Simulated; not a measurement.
**GaN/BP: short-period superlattices**

How do the layer thicknesses change the gap of GaN/BP? The crystals are GaN zinc blende(111) and BP zinc blende(111), on a common net of side 3.217 Å (+0.0 % and +0.0 % against typed lattice constants near PBE's). Layer spacings come from each crystal relaxed along the normal on that net, and the joins take bond lengths estimated from both crystals. The stacks are then relaxed. The first steps treat the bulk crystals alone. LDA has lattice constants of its own, so the true strain differs.

Main program and level: unnamed code; LDA DFT, plane waves, PAW files, in the first sound run; inputs show where later runs differ.

### 1. The starting structure

It takes space group F-43m (No. 216, cubic). Conventional cell: a = 4.550 Å, b = 4.550 Å, c = 4.550 Å, α = 90.00°, β = 90.00°, γ = 90.00°. Ga has 4 N at 1.97 Å nearest. Nearest to N lie 4 Ga at 1.97 Å. Farther neighbours and most contacts between anions are not listed.

### 2. Relaxing along the normal, crystal GaN zinc blende(111)

The crystal is held to the common net and relaxed along the normal.

The input, input.yaml:

```yaml
crystal:
  lattice:
    - [3.217, 0.0, 0.0]
    - [-1.6085, 2.786003724, 0.0]
    - [0.0, 0.0, 7.8814070448]
  atoms:
    - { symbol: Ga, position: [0.0, 0.0, 0.0] }
    - { symbol: "N", position: [0.0, 0.0, 0.25] }
    - { symbol: Ga, position: [0.3333333333, 0.6666666667, 0.3333333333] }
    - { symbol: "N", position: [0.3333333333, 0.6666666667, 0.5833333333] }
    - { symbol: Ga, position: [0.6666666667, 0.3333333333, 0.6666666667] }
    - { symbol: "N", position: [0.6666666667, 0.3333333333, 0.9166666667] }
kpoints:
  mp_grid: { grid: [8, 8, 4] }
scf:
  occupations: { method: fixed }
  max_iter: 120
hamiltonian:
  xc: lda
output: {}
relax:
  f_tol: 0.01
  max_steps: 40
  cell: { fix: [a, b, angles] }
```

Run with:

```console
dft run input.yaml --threads 4 --pin off --max-ram 10240MiB --backend cpu --events-out ev --progress --plain --runs-dir out
```

Numbers of over 12 decimals in the logs are rounded to 6 here.

What it wrote:

```text
Engine: dft, x86_64-unknown-linux-gnu
Pseudopotentials: kind: paw
Pseudopotential: Ga, paw, valence charge 13, recommended cutoff 420 eV (normal), Ga.paw
Pseudopotential: N, paw, valence charge 5, recommended cutoff 420 eV (normal), N.paw
Functional definition: SPW92
  exchange = slater_x
  correlation = pw_c
Crystal: 6 atoms, lattice volume = 70.638 Å³
Basis set: ecut = 420 eV, 1395 PW (Γ)
Bands: 33, of which v1, the nominal top of the filled ones, is band 27 counted from 1 (26 counted from 0)
Symmetry: 18 space group operations
Space group: R3m (ITA 160), of the structure as read, at distance tolerance 4.1e-5 Å
k-points: 35 of 256 (time reversal used)
Non-local potential: Ga, projectors of the file, l = 0: 2, l = 1: 2, l = 2: 3, l = 3: 1
Non-local potential: N, projectors of the file, l = 0: 2, l = 1: 2, l = 2: 1
PAW form: soft (Blöchl's): semilocal exchange-correlation on the pseudo side does not see the compensation charge
PAW frozen core: Ga, regenerated for the run's functional, and the local potential with it (the file was generated under x = pbe(κ = 0.804, μ = 0.219515), c = pbe(β = 0.066725))
PAW frozen core: N, regenerated for the run's functional, and the local potential with it (the file was generated under x = pbe(κ = 0.804, μ = 0.219515), c = pbe(β = 0.066725))
PAW one-centre angular grid: Ga, 590 points (default); XC on 64 Gauss nodes
PAW one-centre angular grid: N, 110 points (default); XC on 64 Gauss nodes
Initial density: superposition of atomic densities (neutral atoms: chi_scale 0, normalization atom), corrected by the library's trained network
Initial wavefunctions: pseudopotential atomic-orbital guess
Functional: x = slater, c = lda
SCF iter   1: F=—  HF=-12246.128276 eV  |F-HF|=—  |Δ(HF+E_count)|=         —  Δρ=1.35e-2  dr2=1.26e-1  ethr=1.77e-3  ⟨swp⟩=4.9  Hψ=3734  notcnv=0  defer=117
preconditioner: auto → Resta (q_TF=auto, 2.609 Å⁻¹)  ε∞=5.0  [insulator: Δε(μ)=1.436 eV  Ē_g=16.226 eV  n_scr=24 (ndim 8)  ℏωp=32.5 eV  f_vac=0.001  ε∞_Penn≈5.0]
SCF iter   2: F=—  HF=-12246.093339 eV  |F-HF|=—  |Δ(HF+E_count)|=   3.49e-2  Δρ=3.56e-3  dr2=4.79e-3  ethr=2.33e-4  ⟨swp⟩=2.2  Hψ=1795  notcnv=0  defer=131
SCF iter   3: F=—  HF=-12246.091982 eV  |F-HF|=—  |Δ(HF+E_count)|=   1.36e-3  Δρ=1.64e-3  dr2=9.66e-4  ethr=8.86e-6  ⟨swp⟩=2.0  Hψ=1265  notcnv=0  defer=100
automatic band count: iteration 3 solves 32 bands in place of 33: the levels show a gap, and the empty bands left out lie too high to hold charge; the band table lists the bands solved (type scf.n_extra_bands for more)
SCF iter   4: F=—  HF=-12246.091645 eV  |F-HF|=—  |Δ(HF+E_count)|=   3.37e-4  Δρ=1.32e-4  dr2=8.81e-6  ethr=1.79e-6  ⟨swp⟩=2.2  Hψ=1555  notcnv=0  defer=99
SCF iter   5: F=—  HF=-12246.091649 eV  |F-HF|=—  |Δ(HF+E_count)|=   3.56e-6  Δρ=7.96e-5  dr2=2.74e-6  ethr=1.63e-8  ⟨swp⟩=2.0  Hψ=2049  notcnv=0  defer=12
SCF iter   6: F=—  HF=-12246.091647 eV  |F-HF|=—  |Δ(HF+E_count)|=   2.04e-6  Δρ=1.71e-5  dr2=1.58e-7  ethr=5.08e-9  ⟨swp⟩=2.0  Hψ=2046  notcnv=0  defer=12
SCF iter   7: F=-12246.091647 eV  HF=-12246.091647 eV  |F-HF|=5.37e-10  |Δ(HF+E_count)|=   1.34e-8  Δρ=3.77e-6  dr2=9.29e-9  ethr=1.85e-10  ⟨swp⟩=4.0  Hψ=4049  notcnv=0
SCF 1 converged in 7 iterations: F = -12246.091647 eV  dr2 = 9.29e-9
  greatest PAW one-centre occupation: 0.995 electrons in one spin orbital (limit 2), on the Ga atom at site 4 (counted from 0), in its partial waves of l = 2
relax step   1: F+E_penalty+E_count = -12246.09164662 eV  Δ(F+E_penalty+E_count) = +0.000e0 eV  max|allowed force component| = 9.300e-4 eV/Å  Δτ_max = 0.0000 Å  P = -11.087 GPa  Ω = 70.638 Å³  fix = [a, b, alpha, beta, gamma]  reactions: a -11.065, b -11.065 GPa  (7 SCF iters, dr2 threshold 1.00e-7 eV, accepted)
Crystal: 6 atoms, lattice volume = 68.906 Å³
Basis set: ecut = 420 eV, 1369 PW (Γ)
Initial density: handed on by an earlier stage of this run
Initial wavefunctions: those handed on with the density
iter 1 solved again at ethr=3.68e-5 eV; its pass at ethr=3.10e-3 eV (dr2=1.99e-2 eV) is discarded
SCF iter   1: F=—  HF=-12246.175254 eV  |F-HF|=—  |Δ(HF+E_count)|=         —  Δρ=5.87e-3  dr2=2.00e-2  ethr=3.68e-5  ⟨swp⟩=1.1  Hψ=5566  notcnv=0  defer=62
automatic band count: iteration 1 solves 31 bands in place of 33: the levels show a gap, and the empty bands left out lie too high to hold charge; the band table lists the bands solved (type scf.n_extra_bands for more)
preconditioner: auto → Resta (q_TF=auto, 2.620 Å⁻¹)  ε∞=5.4  [insulator: Δε(μ)=1.639 eV  Ē_g=15.692 eV  n_scr=24 (ndim 8)  ℏωp=32.9 eV  f_vac=0.000  ε∞_Penn≈5.4]
SCF iter   2: F=—  HF=-12246.169610 eV  |F-HF|=—  |Δ(HF+E_count)|=   5.64e-3  Δρ=2.11e-3  dr2=1.64e-3  ethr=3.68e-5  ⟨swp⟩=2.0  Hψ=1475  notcnv=0  defer=66
SCF iter   3: F=—  HF=-12246.169183 eV  |F-HF|=—  |Δ(HF+E_count)|=   4.28e-4  Δρ=9.33e-4  dr2=4.07e-4  ethr=3.03e-6  ⟨swp⟩=1.8  Hψ=1124  notcnv=0  defer=66
SCF iter   4: F=—  HF=-12246.169086 eV  |F-HF|=—  |Δ(HF+E_count)|=   9.73e-5  Δρ=1.59e-4  dr2=1.39e-5  ethr=7.54e-7  ⟨swp⟩=2.5  Hψ=2028  notcnv=0  defer=18
SCF iter   5: F=—  HF=-12246.169081 eV  |F-HF|=—  |Δ(HF+E_count)|=   4.46e-6  Δρ=8.85e-5  dr2=2.83e-6  ethr=2.57e-8  ⟨swp⟩=2.0  Hψ=2028  notcnv=0  defer=14
SCF iter   6: F=-12246.169079 eV  HF=-12246.169080 eV  |F-HF|=5.71e-7  |Δ(HF+E_count)|=   1.40e-6  Δρ=3.51e-5  dr2=5.25e-7  ethr=1.11e-9  ⟨swp⟩=4.5  Hψ=4186  notcnv=0
SCF 2 converged in 6 iterations: F = -12246.169079 eV  dr2 = 5.25e-7
relax step   2: F+E_penalty+E_count = -12246.16907921 eV  Δ(F+E_penalty+E_count) = -7.743e-2 eV  max|allowed force component| = 6.969e-2 eV/Å  Δτ_max = 0.0120 Å  P = -6.993 GPa  Ω = 68.906 Å³  energy of the carried Pulay correction = +6.867e-3 eV  fix = [a, b, alpha, beta, gamma]  reactions: a -9.338, b -9.338 GPa  (6 SCF iters, dr2 threshold 6.00e-7 eV, accepted)
Crystal: 6 atoms, lattice volume = 68.550 Å³
iter 1 solved again at ethr=1.52e-6 eV; its pass at ethr=3.10e-3 eV (dr2=8.23e-4 eV) is discarded
SCF iter   1: F=—  HF=-12246.173215 eV  |F-HF|=—  |Δ(HF+E_count)|=         —  Δρ=1.14e-3  dr2=8.68e-4  ethr=1.52e-6  ⟨swp⟩=2.1  Hψ=4596  notcnv=0  defer=65
automatic band count: iteration 1 solves 31 bands in place of 33: the levels show a gap, and the empty bands left out lie too high to hold charge; the band table lists the bands solved (type scf.n_extra_bands for more)
preconditioner: auto → Resta (q_TF=auto, 2.622 Å⁻¹)  ε∞=5.4  [insulator: Δε(μ)=1.606 eV  Ē_g=15.714 eV  n_scr=24 (ndim 8)  ℏωp=33.0 eV  f_vac=0.000  ε∞_Penn≈5.4]
SCF iter   2: F=—  HF=-12246.172967 eV  |F-HF|=—  |Δ(HF+E_count)|=   2.48e-4  Δρ=3.74e-4  dr2=6.52e-5  ethr=1.52e-6  ⟨swp⟩=2.0  Hψ=1471  notcnv=0  defer=65
SCF iter   3: F=—  HF=-12246.172950 eV  |F-HF|=—  |Δ(HF+E_count)|=   1.78e-5  Δρ=1.80e-4  dr2=1.72e-5  ethr=1.21e-7  ⟨swp⟩=1.0  Hψ=1085  notcnv=0  defer=1
SCF iter   4: F=—  HF=-12246.172945 eV  |F-HF|=—  |Δ(HF+E_count)|=   4.13e-6  Δρ=3.84e-5  dr2=7.83e-7  ethr=3.19e-8  ⟨swp⟩=2.1  Hψ=2034  notcnv=0  defer=2
SCF iter   5: F=-12246.172945 eV  HF=-12246.172945 eV  |F-HF|=2.39e-8  |Δ(HF+E_count)|=   6.21e-7  Δρ=1.92e-5  dr2=1.44e-7  ethr=1.11e-9  ⟨swp⟩=4.9  Hψ=4447  notcnv=0
SCF 3 converged in 5 iterations: F = -12246.172945 eV  dr2 = 1.44e-7
relax step   3: F+E_penalty+E_count = -12246.17294474 eV  Δ(F+E_penalty+E_count) = -3.866e-3 eV  max|allowed force component| = 4.078e-2 eV/Å  Δτ_max = 0.0010 Å  P = -6.064 GPa  Ω = 68.550 Å³  energy of the carried Pulay correction = +8.301e-3 eV  fix = [a, b, alpha, beta, gamma]  reactions: a -9.016, b -9.016 GPa  (5 SCF iters, dr2 threshold 6.00e-7 eV, accepted)
[...]
relax step   4: F+E_penalty+E_count = -12246.17308614 eV  Δ(F+E_penalty+E_count) = -1.414e-4 eV  max|allowed force component| = 2.135e-2 eV/Å  Δτ_max = 0.0008 Å  P = -6.057 GPa  Ω = 68.551 Å³  energy of the carried Pulay correction = +8.295e-3 eV  fix = [a, b, alpha, beta, gamma]  reactions: a -9.059, b -9.059 GPa  (3 SCF iters, dr2 threshold 1.04e-7 eV, accepted)
[...]
relax step   5: F+E_penalty+E_count = -12246.17308991 eV  Δ(F+E_penalty+E_count) = -3.773e-6 eV  max|allowed force component| = 1.119e-4 eV/Å  Δτ_max = 0.0010 Å  P = -6.078 GPa  Ω = 68.565 Å³  energy of the carried Pulay correction = +8.240e-3 eV  fix = [a, b, alpha, beta, gamma]  reactions: a -9.118, b -9.118 GPa  (4 SCF iters, dr2 threshold 2.85e-8 eV, accepted)
[...]
relax step   6: F+E_penalty+E_count = -12246.16662763 eV  Δ(F+E_penalty+E_count) = +6.462e-3 eV  max|allowed force component| = 1.115e-3 eV/Å  Δτ_max = 0.0000 Å  P = -6.212 GPa  Ω = 68.565 Å³  fix = [a, b, alpha, beta, gamma]  reactions: a -9.199, b -9.199 GPa  stress off target by 2.39e-1 GPa on what of the cell is left free  SCF on the basis re-selected at this cell (its energy is not comparable with the rows above)  (6 SCF iters)
[...]
relax step   7: F+E_penalty+E_count = -12246.16682652 eV  Δ(F+E_penalty+E_count) = -1.989e-4 eV  max|allowed force component| = 5.514e-5 eV/Å  Δτ_max = 0.0002 Å  P = -6.103 GPa  Ω = 68.523 Å³  energy of the carried Pulay correction = +1.689e-4 eV  fix = [a, b, alpha, beta, gamma]  reactions: a -9.156, b -9.156 GPa  (4 SCF iters, dr2 threshold 1.43e-7 eV, accepted)
iter 1 solved again at ethr=1.78e-8 eV; its pass at ethr=3.10e-3 eV (dr2=9.60e-6 eV) is discarded
SCF iter   1: F=—  HF=-12246.166727 eV  |F-HF|=—  |Δ(HF+E_count)|=         —  Δρ=5.61e-6  dr2=1.17e-8  ethr=1.78e-8  ⟨swp⟩=3.1  Hψ=6999  notcnv=0  defer=137
preconditioner: auto → Resta (q_TF=auto, 2.622 Å⁻¹)  ε∞=5.0  [insulator: Δε(μ)=1.600 eV  Ē_g=16.452 eV  n_scr=24 (ndim 8)  ℏωp=33.0 eV  f_vac=0.000  ε∞_Penn≈5.0]
SCF iter   2: F=—  HF=-12246.166726 eV  |F-HF|=—  |Δ(HF+E_count)|=   8.85e-7  Δρ=2.81e-6  dr2=3.24e-9  ethr=2.16e-11  ⟨swp⟩=2.1  Hψ=2046  notcnv=0  defer=58
SCF iter   3: F=—  HF=-12246.166726 eV  |F-HF|=—  |Δ(HF+E_count)|=  1.27e-11  Δρ=1.65e-6  dr2=1.24e-9  ethr=5.99e-12  ⟨swp⟩=2.6  Hψ=2103  notcnv=0  defer=58
SCF iter   4: F=—  HF=-12246.166726 eV  |F-HF|=—  |Δ(HF+E_count)|=  2.02e-10  Δρ=6.19e-7  dr2=1.65e-10  ethr=2.30e-12  ⟨swp⟩=1.0  Hψ=1103  notcnv=0  defer=58
SCF iter   5: F=-12246.166726 eV  HF=-12246.166726 eV  |F-HF|=1.82e-12  |Δ(HF+E_count)|=  2.73e-11  Δρ=1.17e-7  dr2=9.16e-12  ethr=1.00e-12  ⟨swp⟩=4.0  Hψ=4063  notcnv=0
SCF 8 converged in 5 iterations: F = -12246.166726 eV  dr2 = 9.16e-12
relax step   8: F+E_penalty+E_count = -12246.16672587 eV  Δ(F+E_penalty+E_count) = +1.007e-4 eV  max|allowed force component| = 3.755e-5 eV/Å  Δτ_max = 0.0000 Å  P = -6.105 GPa  Ω = 68.523 Å³  fix = [a, b, alpha, beta, gamma]  reactions: a -9.157, b -9.157 GPa  stress off target by 2.39e-3 GPa on what of the cell is left free  SCF on the basis re-selected at this cell (its energy is not comparable with the rows above)  (5 SCF iters)
basis re-selected at this cell: Δ(F+E_penalty+E_count) = +1.007e-4 eV, ΔP = -0.003 GPa vs the last step (what re-selecting the basis moved, of the pressure what is left beyond the Pulay correction that the steps carried, after the strain that the cell walked since its last selection, with what the two solves' SCF thresholds leave and, on support functions, any second-order correction that the steps lacked; it is no m [...]
SCF converged after 5 iterations
Free energy (F): -12246.166726 eV
Harris-Foulkes:  -12246.166726 eV  (|F-HF|=1.82e-12)
Internal energy: -12246.166726 eV  (E = F + TS)
E sigma→0 (E₀):  -12246.166726 eV
Fermi energy:    9.434051 eV
--- Per-component energies (eV) ---
  E_band       = -37.894534
  E_kinetic    = 739.713952
  E_local      = -5854.907151  (includes V_loc(G=0)·N_el)
  E_nonlocal   = 1432.472499
  E_hartree    = 2684.814734
  E_xc         = -383.108225
  E_vxc        = -402.090609  (∫ρ·V_xc dr)
  E_paw        = -6105.015601  (= ΣΔE_a)
  E_vpaw       = -1322.712648  (= ΣTr[D̂ρ^β])
  E_aug_tail   = 0.000110  (compensation charges beyond the density's cutoff)
  E_ewald      = -4765.562616
  E_core_change = 5.425572  (= ΣΔE_core)
  E_smearing   = -0.000000  (= −TS)
  E_closure    = -0.000000  (closes the sum)
  Σ components = -12246.166726   (vs F -12246.166726, Δ=0.00e0)
--- Forces (eV/Å), atoms counted from 1 ---
  atom   1  Ga     0.00000000    -0.00000000    -0.00003727
  atom   2  N     -0.00000000     0.00000000     0.00003783
  atom   3  Ga     0.00000000    -0.00000000    -0.00003727
  atom   4  N     -0.00000000     0.00000000     0.00003783
  atom   5  Ga     0.00000000    -0.00000000    -0.00003727
  atom   6  N     -0.00000000     0.00000000     0.00003783
  max |Σ_I F_I| component: 1.69e-6 eV/Å
--- Stress (GPa, compression-positive) ---
       -9.156931      -0.000000       0.000000
       -0.000000      -9.156931      -0.000000
       -0.000000       0.000000      -0.002393
  P = ⅓ Tr σ = -6.1054 GPa (-61.054 kbar)
--- Relaxed structure (6 steps of the walk, 6 accepted, 2 SCFs on fresh bases) ---
  F+E_penalty+E_count = -12246.16672587 eV   max|allowed force component| = 3.755e-5 eV/Å   (the final SCF, on the basis selected at the relaxed cell)
  cell:  # Å, volume = 68.5230 Å³
    - [3.217000, 0, 0]
    - [-1.608500, 2.786004, 0]
    - [0, 0, 7.645456]
  atoms:
    - { symbol: Ga, position: [-4.542098952718949e-19, 0, -0.00144619] }
    - { symbol: N, position: [4.542098952718948e-19, 0, 0.251446] }
    - { symbol: Ga, position: [0.333333, 0.666667, 0.331887] }
    - { symbol: N, position: [0.333333, 0.666667, 0.584780] }
    - { symbol: Ga, position: [0.666667, 0.333333, 0.665220] }
    - { symbol: N, position: [0.666667, 0.333333, 0.918113] }
```

The job ended after 4 s (4 threads of AMD EPYC 9R45, shared host; peak memory 0.44 GiB; 14 s of CPU time).

Relaxation path:

```
step  energy less that of the first step (eV)  largest force component (eV/Å)  pressure (GPa)  volume (Å³)
   1                                   0.0000                          0.0009          -11.09        70.64
   2                                  -0.0774                          0.0697           -6.99        68.91
   3                                  -0.0813                          0.0408           -6.06        68.55
   4                                  -0.0814                          0.0214           -6.06        68.55
   5                                  -0.0814                          0.0001           -6.08        68.56
  6*                                  -0.0750                          0.0011           -6.21        68.56
   7                                  -0.0752                          0.0001           -6.10        68.52
  8*                                  -0.0751                          0.0000           -6.11        68.52
```

Relaxation steps marked * repeat the geometry before them on a plane-wave basis chosen anew for their cell, so energy and pressure can jump there.

Forces are held to the 18 operations that the run works with; a distortion that breaks them can't arise in this run.

```
     cell as run  before  after  change
           a (Å)   3.217  3.217  +0.0 %
           b (Å)   3.217  3.217  +0.0 %
           c (Å)   7.881  7.645  -3.0 %
volume (Å³/atom)   11.77  11.42  -3.0 %
```

The atoms that moved most (Å, as changes of fractional coordinates times the final cell):

```
atom     dx     dy      dz  length
  N2  0.000  0.000   0.011   0.011
 Ga3  0.000  0.000  -0.011   0.011
 Ga1  0.000  0.000  -0.011   0.011
  N4  0.000  0.000   0.011   0.011
  N6  0.000  0.000   0.011   0.011
 Ga5  0.000  0.000  -0.011   0.011
```

The relaxed structure:

```xyz
6
Lattice="3.2170 0.0000 0.0000 -1.6085 2.7860 0.0000 0.0000 0.0000 7.6455" Properties=species:S:1:pos:R:3 pbc="T T T"
Ga    0.0000    0.0000   -0.0111
N     0.0000    0.0000    1.9224
Ga    0.0000    1.8573    2.5374
N     0.0000    1.8573    4.4709
Ga    1.6085    0.9287    5.0859
N     1.6085    0.9287    7.0194
```

This step gave:

```yaml
free_energy: -12246.1667 eV
fermi_energy: 9.434 eV
pressure: -6.105 GPa
```

The relaxation ends with a largest force component of 3.8e-5 eV/Å.

### 3. Band edges, crystal GaN zinc blende(111)

The band edges of this cell are searched, off the mesh as well.

The input, input.yaml:

```yaml
crystal:
  lattice:
    - [3.217, 0.0, 0.0]
    - [-1.6085, 2.786003724, 0.0]
    - [0.0, 0.0, 7.6454561969]
  atoms:
    - { symbol: Ga, position: [0.0, 0.0, -0.0014461865] }
    - { symbol: "N", position: [0.0, 0.0, 0.2514461865] }
    - { symbol: Ga, position: [0.3333333333, 0.6666666667, 0.3318871469] }
    - { symbol: "N", position: [0.3333333333, 0.6666666667, 0.5847795198] }
    - { symbol: Ga, position: [0.6666666667, 0.3333333333, 0.6652204802] }
    - { symbol: "N", position: [0.6666666667, 0.3333333333, 0.9181128531] }
kpoints:
  mp_grid: { grid: [12, 12, 4] }
  band_path: { path: [VBM, CBM], npoints: 24 }
scf:
  occupations: { method: fixed }
  max_iter: 120
hamiltonian:
  xc: lda
output:
  eigenvalues: true
checkpoint:
  write: GaN.run
  compress: false
  write_wavefunctions: false
```

What it wrote:

```text
[...]
Crystal: 6 atoms, lattice volume = 68.523 Å³
Basis set: ecut = 420 eV, 1369 PW (Γ)
Bands: 33, of which v1, the nominal top of the filled ones, is band 27 counted from 1 (26 counted from 0)
Symmetry: 18 space group operations
[...]
k-points: 69 of 576 (time reversal used)
[...]
SCF iter   1: F=—  HF=-12246.201900 eV  |F-HF|=—  |Δ(HF+E_count)|=         —  Δρ=1.33e-2  dr2=1.16e-1  ethr=1.77e-3  ⟨swp⟩=4.9  Hψ=7383  notcnv=0  defer=234
[...]
SCF iter   7: F=-12246.167520 eV  HF=-12246.167520 eV  |F-HF|=9.38e-9  |Δ(HF+E_count)|=   5.79e-8  Δρ=5.46e-6  dr2=1.93e-8  ethr=1.85e-10  ⟨swp⟩=3.0  Hψ=5371  notcnv=0
SCF 1 converged in 7 iterations: F = -12246.167520 eV  dr2 = 1.93e-8
[...]
NSCF: frozen V_eff on 34 k-points
[...]
SCF converged after 7 iterations
Free energy (F): -12246.167520 eV
[...]
Internal energy: -12246.167520 eV  (E = F + TS)
E sigma→0 (E₀):  -12246.167520 eV
Fermi energy:    9.433824 eV
[...]
--- Band table (eV; the first three rows and the last of 69) ---
  k-point 0: bands = [... 23 lower, 8.4278, 9.2514, 9.2514, 9.4338, 11.0339, 13.4957, 13.4957, 17.9524, ... 2 higher]
  k-point 1: bands = [... 23 lower, 8.6781, 8.6781, 9.1681, 9.1681, 11.6674, 13.1894, 13.5744, 17.9915, ... 2 higher]
  k-point 2: bands = [... 23 lower, 8.9514, 8.9514, 8.9514, 8.9514, 12.5494, 12.5494, 13.5807, 18.0252, ... 2 higher]
  k-point 68: bands = [... 23 lower, 5.5803, 6.9662, 6.9662, 6.9662, 15.7981, 15.7981, 15.7981, 16.8309, ... 2 higher]
```

It took 2.7 s on 4 threads; peak memory 0.47 GiB.

The column dr2 measures how far the density is from self-consistency, as an energy; F and HF (Harris–Foulkes) agree once it is small.

Numbers from this step:

```yaml
free_energy: -12246.1675 eV
gap_on_the_k_mesh: 1.600 eV
gap_on_path: 1.600 eV, by band count; negative where bands overlap
edge_places_on_path: 0, 0 1/A along the path
```

Levels at VBM (eV): -5.35, -5.35, -1.01, -1.01, -1.01, -1.01, -0.18, -0.18, 0.00, 1.60, 4.06, 4.06.

The searched edges give 1.60 eV, as on the mesh.

(Part 1 of 5 ends here.)

[Logs are printed without paths, hosts, clocks, repeated set-up lines and the standing remarks that a program may print on its own settings, such as how far it seeks lower states.]

[Hosts, paths, dates, database ids (printed as entryN), source tags and the programs' standing remarks are cut or masked in the printed files.]
